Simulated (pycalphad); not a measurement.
Source of the numbers: pycalphad with the COST 507 light-alloy database (1999); pressure 1 atm. The database dates from 1999; later assessments differ in places, in temperatures and in the compounds included. Amounts are mole fractions of atoms.

**Question.** Give the equilibrium state of Ta-1.6Al (at.%) at 550 K.

**Answer.** bcc, fraction 0.944, with 0.12 Al at.%; SIGMA, fraction 0.056, with 26.7 Al at.%.

Database names, with the compositions (at.%) that they take in these runs: SIGMA: Ta 73 Al 27.
